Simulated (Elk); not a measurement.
# LiRh: energy against a fixed spin moment

Aim: the energy of LiRh as a function of its total spin moment.

Method: PBE; all-electron APW+lo, Dirac cores, scalar-relativistic bands, in Elk 11.2.3 (patched build).

**1. Set-up**

The structure is hexagonal, space group P-6m2 (No. 187). Conventional cell: a = 2.652 Å, b = 2.652 Å, c = 4.327 Å, α = 90.00°, β = 90.00°, γ = 120.00°. Li has 6 Rh at 2.65 Å and 6 Li at 2.65 Å nearest. Nearest to Rh lie 6 Li at 2.65 Å and 6 Rh at 2.65 Å. Farther neighbours are not listed.

The cell comes from a database of computed structures and need not be the stable phase.

**2. Unconstrained state**

The free run shows where the moment settles by itself and gives the state from which the held runs start.

The last three numbers of an atom's line are a seed field in its sphere. It points against the wanted moment and shrinks by the factor reducebf each loop.

Contents of elk.in:

```
tasks
  0

xctype
  20

rgkmax
  7.0

nempty
  12

swidth
  0.005

reducebf
  0.5

epsengy
  1e-05

maxscl
  120

lmaxi
  3

spinpol
  .true.

sppath
  './'

avec
  5.01212147000 0.00000000000 0.00000000000
  -2.50606073500 4.34062451987 0.00000000000
  0.00000000000 0.00000000000 8.17609738450

atoms
  2
  'Li.in'
  1
  0.0000000000 0.0000000000 0.5000000000   0.000000 0.000000 0.000000
  'Rh.in'
  1
  0.6666666700 0.3333333300 0.0000000000   0.000000 0.000000 -0.030000

ngridk
  10 10 6
```

The run is started by

```sh
$ OMP_NUM_THREADS=2 elk
```

Numbers of over 12 decimals in the logs are rounded to 6 here.

Output:

```text
Info(gndstate): no moment of its own; a second start begins; STATE.OUT holds the state before
Info(gndstate): the second start gave no lower state; one of another order, or behind a
 stronger field, isn't excluded

--- INFO.OUT ---
┌─────────────────────────┐
│ Elk code version 11.2.3 │
└─────────────────────────┘

All units are atomic (Hartree, Bohr, etc.)

┌─────────────────────────────────────────────────┐
│ Ground-state run starting from atomic densities │
└─────────────────────────────────────────────────┘

Lattice vectors :
   5.012121470       0.000000000       0.000000000
  -2.506060735       4.340624520       0.000000000
   0.000000000       0.000000000       8.176097385

Reciprocal lattice vectors :
   1.253597971      0.7237651262      -0.000000000
   0.000000000       1.447530252       0.000000000
   0.000000000      -0.000000000      0.7684822002

Unit cell volume      :    177.8770272
Brillouin zone volume :    1.394503929

Muffin-tin inner radius fraction :   0.1000000000E-01

Nuclei treated as point charges

Species : 1 (Li)
 parameters loaded from : Li.in
 name : lithium
 nuclear charge    :   -3.000000000
 electronic charge :    3.000000000
 atomic mass :    12652.66898
 muffin-tin radius :    1.800000000
 number of radial points in muffin-tin :    593
 inner part over the whole radius :   0.9806707936E-02
 number on inner part of muffin-tin    :    401
 approximate nuclear radius :   0.4000070961E-04
 number of mesh points to nuclear radius :    148
 atomic positions (lattice), magnetic fields (Cartesian) :
  1 :   0.00000000  0.00000000  0.00000000    0.00000000  0.00000000  0.00000000

Species : 2 (Rh)
 parameters loaded from : Rh.in
 name : rhodium
 nuclear charge    :   -45.00000000
 electronic charge :    45.00000000
 atomic mass :    187585.2511
 muffin-tin radius :    2.481060735
 number of radial points in muffin-tin :   1193
 inner part over the whole radius :   0.9933119151E-02
 number on inner part of muffin-tin    :    848
 approximate nuclear radius :   0.8524867730E-04
 number of mesh points to nuclear radius :    424
 atomic positions (lattice), magnetic fields (Cartesian) :
  1 :   0.66666667  0.33333333  0.50000000    0.00000000  0.00000000 -0.03000000

Total number of atoms per unit cell :    2
Total muffin-tin volume :    88.40262533
 ratio of muffin-tin to unit cell volume :   0.4969873103

Spin treatment :
 spin-polarised
 global magnetic field (Cartesian) :    0.000000000       0.000000000       0.000000000
 collinear magnetisation in z-direction

Number of Bravais lattice symmetries :   24
Number of crystal symmetries         :   12
Crystal has no inversion symmetry
Complex Hermitian eigensolver will be used

k-point grid :     10    10     6
k-point offset :    0.000000000       0.000000000       0.000000000
k-point set is reduced with full crystal symmetry group
Total number of k-points :       88

Muffin-tin radius times maximum |G+k| :    7.000000000
 using average radius
Maximum |G+k| for APW functions       :    3.270217562
Maximum (1/2)|G+k|²                   :    5.347161452
Maximum |G| for potential and density :    12.00000000
Constant for pseudocharge density :    7
 order of it for each species :   14  14
 order of it for pair densities of each species (exact exchange by exxq0 0: 14) :    5  13
Radial integration step length :    1

G-vector grid sizes :     20    20    32
Number of G-vectors :     5275

Maximum angular momentum used for
 APW functions            :    8
 outer part of muffin-tin :    6
 inner part of muffin-tin :    3

Total nuclear charge    :   -48.00000000
Total core charge       :    28.00000000
Total valence charge    :    20.00000000
Total excess charge     :    0.000000000
Total electronic charge :    48.00000000

Effective Wigner radius, rₛ :   0.9599825498

Number of empty states         :     24
Total number of valence states :     70
Total number of core states    :     28

Third-order local-orbitals added for an l without core states : T
Total number of local-orbitals :     27

Exchange-correlation functional :     20     0     0
 Perdew-Burke-Ernzerhof, Phys. Rev. Lett. 77, 3865 (1996)
 gradient requirement :    1
 generalised gradient approximation (GGA)

Smearing type :    3
 Fermi-Dirac
Smearing width :   0.5000000000E-02
Effective electronic temperature (K) :    1578.875124

Mixing type :    3
 Broyden mixing, J. Phys. A: Math. Gen. 17, L317 (1984)

Kohn-Sham potential initialised from atomic data

┌──────────────────────────────┐
│ Self-consistent loop started │
└──────────────────────────────┘

┌─────────────────┐
│ Loop number : 1 │
└─────────────────┘

Energies :
 Fermi                       :     0.170604
 sum of occupied eigenvalues :     -2864.9182374711
 electron kinetic            :      4988.3383681215
 core electron kinetic       :      4837.0517905551
 Coulomb                     :     -9640.8791394200
 Coulomb potential           :     -7684.3301687723
 nuclear-nuclear             :     -481.67236257491
 electron-nuclear            :     -10646.684632666
 Hartree                     :      1487.4778558205
 Madelung                    :     -5798.7140550339
 xc potential                :     -168.87180886243
 xc effective B-field        :    -0.25895695846092E-01
 external B-field            :      0.000000
 exchange                    :     -137.87448644822
 correlation                 :     -2.472740
 electron entropic           :    -0.31485845148151E-02
 total energy                :     -4792.8911466550
 (external B-field energy excluded from total)

Density of states at Fermi energy :    39.88062522
 (states/Hartree/unit cell)

Estimated indirect band gap :   0.1132693223E-03
 from k-point 15 to k-point 5
Estimated direct band gap   :   0.6981462254E-02
 at k-point 82

Charges :
 core                        :    28.00000000
 valence                     :    20.00000000
 interstitial                :    2.410270631
 muffin-tins (core leakage)
  species : 1 (Li)
   atom 1                    :    2.289317704     (   0.000000000    )
  species : 2 (Rh)
   atom 1                    :    43.30041167     ( -0.2912844224E-06)
 total in muffin-tins        :    45.58972937
 total calculated charge     :    47.99901667
 total charge                :    48.00000000
 error                       :   0.9833315321E-03

Moments :
 interstitial                :  -0.8056865413E-01
 muffin-tins
  species : 1 (Li)
   atom 1                    :  -0.2592821045E-01
  species : 2 (Rh)
   atom 1                    :    1.226802993
 total in muffin-tins        :    1.200874783
 total moment                :    1.120306129

┌─────────────────┐
│ Loop number : 2 │
└─────────────────┘

Energies :
 Fermi                       :     0.169991
 sum of occupied eigenvalues :     -2865.0402692869
 electron kinetic            :      4987.9233694596
 core electron kinetic       :      4836.5314586442
 Coulomb                     :     -9641.1599124300
 Coulomb potential           :     -7683.9273140400
 nuclear-nuclear             :     -481.67236257491
 electron-nuclear            :     -10647.660779703
 Hartree                     :      1488.1732298484
 Madelung                    :     -5799.1962554100
 xc potential                :     -168.98309171269
 xc effective B-field        :    -0.25602343463158E-01
 external B-field            :      0.000000
 exchange                    :     -137.89679489570
 correlation                 :     -2.472796
 electron entropic           :    -0.31367359964609E-02
 total energy                :     -4793.6092702672
 (external B-field energy excluded from total)

Density of states at Fermi energy :    39.66913483
 (states/Hartree/unit cell)

Estimated indirect band gap :   0.1120673593E-02
 from k-point 71 to k-point 7
Estimated direct band gap   :   0.1260496605E-02
 at k-point 7

Charges :
 core                        :    28.00000000
 valence                     :    20.00000000
 interstitial                :    2.392233360
 muffin-tins (core leakage)
  species : 1 (Li)
   atom 1                    :    2.285007573     (   0.000000000    )
  species : 2 (Rh)
   atom 1                    :    43.32275907     ( -0.2913837349E-06)
 total in muffin-tins        :    45.60776664
 total calculated charge     :    47.99901631
 total charge                :    48.00000000
 error                       :   0.9836860579E-03

Moments :
 interstitial                :  -0.8240111057E-01
 muffin-tins
  species : 1 (Li)
   atom 1                    :  -0.2619021629E-01
  species : 2 (Rh)
   atom 1                    :    1.220144945
 total in muffin-tins        :    1.193954729
 total moment                :    1.111553618

RMS change in Kohn-Sham potential (target) :    6.545923777     (  0.1000000000E-05)
Absolute change in total energy (target)   :   0.7181236122     (  0.1000000000E-04)

[... loops 3 to 48 left out ...]

┌──────────────────┐
│ Loop number : 49 │
└──────────────────┘

Energies :
 Fermi                       :     0.227377
 sum of occupied eigenvalues :     -2863.3266381709
 electron kinetic            :      4995.2404130599
 core electron kinetic       :      4837.2129617221
 Coulomb                     :     -9647.1664300957
 Coulomb potential           :     -7674.8841314409
 nuclear-nuclear             :     -481.67236257491
 electron-nuclear            :     -10668.980478161
 Hartree                     :      1503.4864106406
 Madelung                    :     -5809.7243643753
 xc potential                :     -183.68291978999
 xc effective B-field        :    -0.16191413222249E-11
 external B-field            :      0.000000
 exchange                    :     -138.39925759709
 correlation                 :     -2.474974
 electron entropic           :    -0.43037942703390E-02
 total energy                :     -4792.8045522752
 (external B-field energy excluded from total)

Density of states at Fermi energy :    56.45540205
 (states/Hartree/unit cell)

Estimated indirect band gap :   0.4920384061E-03
 from k-point 31 to k-point 3
Estimated direct band gap   :   0.8201162370E-02
 at k-point 4

Charges :
 core                        :    28.00000000
 valence                     :    20.00000000
 interstitial                :    1.992934811
 muffin-tins (core leakage)
  species : 1 (Li)
   atom 1                    :    2.207463289     (   0.000000000    )
  species : 2 (Rh)
   atom 1                    :    43.79960190     ( -0.2934516736E-06)
 total in muffin-tins        :    46.00706519
 total calculated charge     :    47.99900342
 total charge                :    48.00000000
 error                       :   0.9965782841E-03

Moments :
 interstitial                :  -0.3033183992E-06
 muffin-tins
  species : 1 (Li)
   atom 1                    :  -0.1421286006E-06
  species : 2 (Rh)
   atom 1                    :   0.1000695367E-04
 total in muffin-tins        :   0.9864825074E-05
 total moment                :   0.9561506675E-05

RMS change in Kohn-Sham potential (target) :   0.1645386432E-06 (  0.1000000000E-05)
Absolute change in total energy (target)   :   0.1023346158E-05 (  0.1000000000E-04)

Convergence targets achieved

┌──────────────────┐
│ Loop number : 50 │
└──────────────────┘

Energies :
 Fermi                       :     0.227377
 sum of occupied eigenvalues :     -2863.3266381599
 electron kinetic            :      4995.2404130523
 core electron kinetic       :      4837.2129617290
 Coulomb                     :     -9647.1664300799
 Coulomb potential           :     -7674.8841314637
 nuclear-nuclear             :     -481.67236257491
 electron-nuclear            :     -10668.980478106
 Hartree                     :      1503.4864106013
 Madelung                    :     -5809.7243643480
 xc potential                :     -183.68291974844
 xc effective B-field        :    -0.16118064841196E-11
 external B-field            :      0.000000
 exchange                    :     -138.39925759576
 correlation                 :     -2.474974
 electron entropic           :    -0.43037942715171E-02
 total energy                :     -4792.8045522657
 (external B-field energy excluded from total)

Density of states at Fermi energy :    56.45540207
 (states/Hartree/unit cell)

Estimated indirect band gap :   0.4920380773E-03
 from k-point 31 to k-point 3
Estimated direct band gap   :   0.8201163202E-02
 at k-point 8

Charges :
 core                        :    28.00000000
 valence                     :    20.00000000
 interstitial                :    1.992934812
 muffin-tins (core leakage)
  species : 1 (Li)
   atom 1                    :    2.207463289     (   0.000000000    )
  species : 2 (Rh)
   atom 1                    :    43.79960190     ( -0.2934521426E-06)
 total in muffin-tins        :    46.00706519
 total calculated charge     :    47.99900342
 total charge                :    48.00000000
 error                       :   0.9965782831E-03

Moments :
 interstitial                :  -0.3027339519E-06
 muffin-tins
  species : 1 (Li)
   atom 1                    :  -0.1419367430E-06
  species : 2 (Rh)
   atom 1                    :   0.9986928306E-05
 total in muffin-tins        :   0.9844991563E-05
 total moment                :   0.9542257611E-05

┌──────────────────────────────┐
│ Self-consistent loop stopped │
└──────────────────────────────┘

Wrote STATE.OUT
```

Elapsed: 4.8 min, on 2 threads of Arm Neoverse V2, shared host; peak memory 0.12 GiB; 9.4 min of CPU time.

The moments died away, and this build then starts once more from a stronger push, within the same count of loops. That gave no lower state.

This step gave:

- final state: non-magnetic

After 50 cycles the seed has died away: no moment is left.

[end of part 1 of 2]

[Logs and program files are shortened in this print: banners, set-up blocks, solver, clock and traceback lines can be left out without a mark of their own.]

[Logs are printed without paths, hosts, clocks, repeated set-up lines and the standing remarks that a program may print on its own settings, such as how far it seeks lower states.]

[Hosts, paths, dates, database ids (printed as entryN), source tags and the programs' standing remarks are cut or masked in the printed files.]

[Where a cell is said to come from a database of computed structures, the database is the Materials Project.]
